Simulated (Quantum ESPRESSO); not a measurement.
Output of a Quantum ESPRESSO run (abridged):

```
     Message from routine setup:
     using ibrav=0 with symmetry is DISCOURAGED, use correct ibrav instead
     G-vector sticks info
     --------------------
     sticks:   dense  smooth     PW     G-vecs:    dense   smooth      PW
     Sum        1651    1651    475                44399    44399    6735

     bravais-lattice index     =            0
     lattice parameter (alat)  =       8.4028  a.u.
     unit-cell volume          =     419.5243 (a.u.)^3
     number of atoms/cell      =            2
     number of atomic types    =            2
     number of electrons       =        30.00
     number of Kohn-Sham states=           19
     kinetic-energy cutoff     =      85.0000  Ry
     charge density cutoff     =     340.0000  Ry
     scf convergence threshold =      1.0E-11
     mixing beta               =       0.5000
     number of iterations used =            8  plain     mixing
     Exchange-correlation= PBESOL
                           (   1   4  10   8   0   0   0)

     crystal axes: (cart. coord. in units of alat)
               a(1) = (   0.000000   0.707107   0.707107 )
               a(2) = (   0.707107   0.000000   0.707107 )
               a(3) = (   0.707107   0.707107   0.000000 )

     reciprocal axes: (cart. coord. in units 2 pi/alat)
               b(1) = ( -0.707107  0.707107  0.707107 )
               b(2) = (  0.707107 -0.707107  0.707107 )
               b(3) = (  0.707107  0.707107 -0.707107 )

     ./Sn.upf
     Pseudo is Norm-conserving + core correction, Zval = 14.0
     Using radial grid of 1630 points,  8 beta functions with:

     ./Te.upf
     Pseudo is Norm-conserving + core correction, Zval = 16.0
     Using radial grid of 1294 points,  9 beta functions with:

     atomic species   valence    mass     pseudopotential
     Sn               14.00   118.71000     Sn( 1.00)
     Te               16.00   127.60000     Te( 1.00)

      8 Sym. Ops. (no inversion) found

   Cartesian axes

     site n.     atom                  positions (alat units)
         1        Sn     tau(   1) = (   0.0000000   0.0000000   0.0112444  )
         2        Te     tau(   2) = (   0.7071068   0.7071068   0.7071068  )

     number of k points=    13  Fermi-Dirac smearing, width (Ry)=  0.0007
                       cart. coord. in units 2pi/alat
        k(    1) = (   0.0000000   0.0000000   0.0000000), wk =   0.0312500
        k(    2) = (   0.1767767   0.1767767  -0.1767767), wk =   0.2500000
        k(    3) = (  -0.3535534  -0.3535534   0.3535534), wk =   0.1250000
   [... 10 lines left out ...]

     Dense  grid:    44399 G-vectors     FFT dimensions: (  50,  50,  50)

     Initial potential from superposition of free atoms

     starting charge      29.9984, renormalised to      30.0000

     Self-consistent Calculation

     iteration #  1     ecut=    85.00 Ry     beta= 0.50
     Davidson diagonalization with overlap
     ethr =  1.00E-02,  avg # of iterations =  3.6

     Threshold (ethr) on eigenvalues was too large:
     Diagonalizing with lowered threshold

     Davidson diagonalization with overlap
     ethr =  4.40E-05,  avg # of iterations =  5.3

     total energy              =    -366.57358112 Ry
     estimated scf accuracy    <       0.01290426 Ry

     iteration #  2     ecut=    85.00 Ry     beta= 0.50
     Davidson diagonalization with overlap
     ethr =  4.30E-05,  avg # of iterations =  2.0

     total energy              =    -366.57609294 Ry
     estimated scf accuracy    <       0.00113685 Ry

     iteration #  3     ecut=    85.00 Ry     beta= 0.50
     Davidson diagonalization with overlap
     ethr =  3.79E-06,  avg # of iterations =  2.2

     total energy              =    -366.57621580 Ry
     estimated scf accuracy    <       0.00021274 Ry

   [... 5 blocks of this kind left out ...]

     iteration #  9     ecut=    85.00 Ry     beta= 0.50
     Davidson diagonalization with overlap
     ethr =  8.49E-13,  avg # of iterations =  3.2

     total energy              =    -366.57622826 Ry
     estimated scf accuracy    <          1.6E-11 Ry

     iteration # 10     ecut=    85.00 Ry     beta= 0.50
     Davidson diagonalization with overlap
     ethr =  1.00E-13,  avg # of iterations =  2.2

     End of self-consistent calculation

          k = 0.0000 0.0000 0.0000 (  5601 PWs)   bands (ev):

   -27.1938 -27.1932 -27.1904 -27.1904 -27.1900 -11.9567 -11.9552 -11.9496
   -11.9496 -11.9485  -2.9951   5.1793   7.7271   7.7357   7.7357  13.2140
    13.2140  13.2365  14.6346

          k = 0.1768 0.1768-0.1768 (  5561 PWs)   bands (ev):

   -27.1937 -27.1931 -27.1901 -27.1900 -27.1897 -11.9596 -11.9582 -11.9486
   -11.9462 -11.9455  -2.4899   3.1770   7.8324   7.8398   8.9171  11.4459
    11.4506  11.4986  14.9499

   [... 11 blocks of this kind left out ...]

     the Fermi energy is     9.9073 ev

!    total energy              =    -366.57622826 Ry
     estimated scf accuracy    <          1.9E-12 Ry
     smearing contrib. (-TS)   =      -0.00000018 Ry
     internal energy E=F+TS    =    -366.57622808 Ry

     The total energy is F=E-TS. E is the sum of the following terms:
     one-electron contribution =    -147.17658448 Ry
     hartree contribution      =      88.35024885 Ry
     xc contribution           =     -92.29551980 Ry
     ewald contribution        =    -215.45437265 Ry

     convergence has been achieved in  10 iterations

     Forces acting on atoms (cartesian axes, Ry/au):

     atom    1 type  1   force =     0.00000000   -0.00000000    0.00342310
     atom    2 type  2   force =    -0.00000000    0.00000000   -0.00342310

     Total force =     0.004841     Total SCF correction =     0.000003

          total   stress  (Ry/bohr**3)                   (kbar)     P=       -7.00
  -0.00004847   0.00000000   0.00000000           -7.13        0.00        0.00
   0.00000000  -0.00004847  -0.00000000            0.00       -7.13       -0.00
  -0.00000000  -0.00000000  -0.00004572           -0.00       -0.00       -6.73

   JOB DONE.
```

Task: Write an input that gives this output.

Result: Other spellings and defaults could give the same log, and not every line can be read from it. The input that was run (DFT, PBEsol, plane waves, PseudoDojo standard norm-conserving (PBESOL) pseudopotentials):

```fortran
&control
    calculation = 'scf'
    prefix = 'SnTe'
    outdir = './tmp'
    pseudo_dir = './'
    tprnfor = .true.
    tstress = .true.
/
&system
    ibrav = 0
    nat = 2
    ntyp = 2
    ecutwfc = 85
    occupations = 'smearing'
    smearing = 'fd'
    degauss = 0.000734986
/
&electrons
    conv_thr = 1.0e-11
    mixing_beta = 0.5
/
ATOMIC_SPECIES
Sn   118.7100  Sn.upf
Te   127.6000  Te.upf
CELL_PARAMETERS angstrom
   0.000000000     3.144200000     3.144200000
   3.144200000     0.000000000     3.144200000
   3.144200000     3.144200000     0.000000000
ATOMIC_POSITIONS bohr
Sn    0.000000000    0.000000000    0.094484546
Te    5.941676881    5.941676881    5.941676881
K_POINTS automatic
4 4 4  0 0 0
```

The starting cell has typed, rounded lattice constants, without a prior relaxation at this level. Its lattice was rescaled by up to half a per cent. One atom was moved a little off its site on purpose.
